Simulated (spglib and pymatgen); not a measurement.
## RbPrSe₂ in R-3m

Space group R-3m, hexagonal axes (No. 166); a = b = 4.400 Å, c = 23.915 Å, α = β = 90.00°, γ = 120.00°

```tsv
atom	site	symmetry	x	y	z
Rb	3a	-3m	0.0000	0.0000	0.0000
Pr	3b	-3m	0.0000	0.0000	0.5000
Se	6c	3m	0.0000	0.0000	0.2344
```

Task: Describe the stacking of atomic layers parallel to (001) and the surface mesh of an ideal cut.

Result: Surface mesh 4.400 Å × 4.400 Å, angle 120.0°, area 16.77 Å². The stacking repeats (up to a lateral shift) every 7.972 Å. Layers (atoms within 0.1 Å grouped), per mesh:

```json
[
 {"layer": "1", "height (Å)": "0.00", "atoms": "Rb", "formal charge": "+1", "gap to next (Å)": "2.37"},
 {"layer": "2", "height (Å)": "2.37", "atoms": "Se", "formal charge": "-2", "gap to next (Å)": "1.62"},
 {"layer": "3", "height (Å)": "3.99", "atoms": "Pr", "formal charge": "+3", "gap to next (Å)": "1.62"},
 {"layer": "4", "height (Å)": "5.61", "atoms": "Se", "formal charge": "-2", "gap to next (Å)": "2.37"}
]
```

With formal charges Rb +1, Pr +3, Se -2: every repeat unit of whole layers carries a dipole, Tasker type III (polar); the ideal cut needs charge compensation.

The structure is the DFT-relaxed one (GGA, GGA+U or r2SCAN) of Materials Project entry mp-10778. Analysis: spglib and pymatgen, 0.01 Å.
